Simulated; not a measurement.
Complexes named by SMILES, class: donor–acceptor or strongly bound pairs (over 10 kcal/mol). Minima from B3LYP-D3(BJ)/def2-TZVP or GFN2-xTB; rigid monomers, counterpoise; PBE, r2SCAN and the hybrid carry no dispersion term, wB97M-V holds VV10.

Differences count from MP2/CBS(aug-cc-pV(D+d)Z, aug-cc-pV(T+d)Z) + ΔCCSD(T)/aug-cc-pV(D+d)Z; MP2/CBS(aug-cc-pV(T+d)Z, aug-cc-pV(Q+d)Z) + ΔCCSD(T)/aug-cc-pV(D+d)Z; MP2/CBS(aug-cc-pVDZ, aug-cc-pVTZ) + ΔCCSD(T)/aug-cc-pVDZ; MP2/CBS(aug-cc-pVTZ, aug-cc-pVQZ) + ΔCCSD(T)/aug-cc-pVDZ, levels with limits of their own (frozen cores; CBS by X⁻³).

Computed with the unnamed code, PySCF. Each number belongs to the level named with it.

The rows are a random draw from main-group cases up to Kr whose CCSD(T) is triple-zeta or extrapolated, small in T1 and free of flags.

The interaction energy (kcal/mol):

```
system               comparison level
-------------------  ----------------
[CH3][AlH2] ··· O              -21.82
C[O][GaH2] ··· F               -12.24
BF ··· N                       -37.74
C=[CH][GaH2] ··· O             -14.14
[F][AlH][F] ··· N              -40.15
[OH][GeH2][F] ··· N            -13.76
```

How does PBE/def2-TZVPPD fare on these: sign and size of its difference for each, and how do r2SCAN/def2-TZVPPD, PBE0/def2-TZVPPD, wB97M-V/def2-TZVPPD, B3LYP/6-31G*, B3LYP/6-31G* (no counterpoise) compare on average?

PBE less the value above: [F][AlH][F] ··· N 3.81; [CH3][AlH2] ··· O 2.02; [OH][GeH2][F] ··· N 2.01; C=[CH][GaH2] ··· O 1.75; BF ··· N 0.58; C[O][GaH2] ··· F 0.40 kcal/mol. PBE lies above in 6 of 6; its largest difference is 3.81 kcal/mol ([F][AlH][F] ··· N), its smallest 0.40 kcal/mol (C[O][GaH2] ··· F). Over these rows, PBE/def2-TZVPPD: mean signed 1.761, mean absolute 1.761, median absolute 1.876; r2SCAN/def2-TZVPPD: mean signed -1.024, mean absolute 1.024, median absolute 1.122; PBE0/def2-TZVPPD: mean signed 0.044, mean absolute 0.823, median absolute 0.575; wB97M-V/def2-TZVPPD: mean signed -0.299, mean absolute 0.420, median absolute 0.360; B3LYP/6-31G*: mean signed 2.720, mean absolute 2.720, median absolute 2.588; B3LYP/6-31G* (no counterpoise): mean signed -1.747, mean absolute 1.747, median absolute 1.486 kcal/mol.

Row by row, each level less the value above:

```csv
system,r2SCAN/def2-TZVPPD,PBE0/def2-TZVPPD,wB97M-V/def2-TZVPPD,B3LYP/6-31G*,B3LYP/6-31G* (no counterpoise)
[F][AlH][F] ··· N,-0.91,0.53,0.32,4.85,-1.36
[CH3][AlH2] ··· O,-1.34,0.37,-0.70,1.37,-3.46
[OH][GeH2][F] ··· N,-0.05,1.08,0.05,2.72,-1.61
C=[CH][GaH2] ··· O,-1.42,0.63,-0.91,1.23,-3.43
BF ··· N,-1.87,-1.93,-0.14,3.70,-0.50
C[O][GaH2] ··· F,-0.56,-0.41,-0.40,2.46,-0.12
```
